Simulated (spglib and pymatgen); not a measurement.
Simulated powder pattern, Fe Kα, λ = 1.93735 Å (kinematic, ideal powder, no thermal factors, no anomalous dispersion; the 14 strongest lines at most, above 1 %, up to 2θ = 90°):

```csv
2θ (°),I/Imax (%)
24.37,57
40.33,97
47.69,100
49.95,5.6
58.36,6.3
64.18,13
73.33,36
78.59,33
87.18,23
```

**Question.** Pick the candidate that matches the pattern.
(A) CeAs, Fm-3m (No. 225), a = b = c = 6.0861 Å, α = β = γ = 90.00°
(B) CeTe, Fm-3m (No. 225), a = b = c = 6.4262 Å, α = β = γ = 90.00°
(C) CeN, Fm-3m (No. 225), a = b = c = 5.0886 Å, α = β = γ = 90.00°
(D) CeAl2, Fd-3m, origin choice 1 (No. 227), a = b = c = 7.9475 Å, α = β = γ = 90.00°

**Answer.** D, CeAl2, Fd-3m, origin choice 1 (No. 227), a = b = c = 7.9475 Å, α = β = γ = 90.00°

Other candidates: CeN, DFT-relaxed, Materials Project mp-2493; CeTe, DFT-relaxed, Materials Project mp-1525; CeAs, DFT-relaxed, Materials Project mp-2748.

Coordinates from mp-2088 of the Materials Project (computed, not measured). By spglib and pymatgen, symprec 0.01 Å.
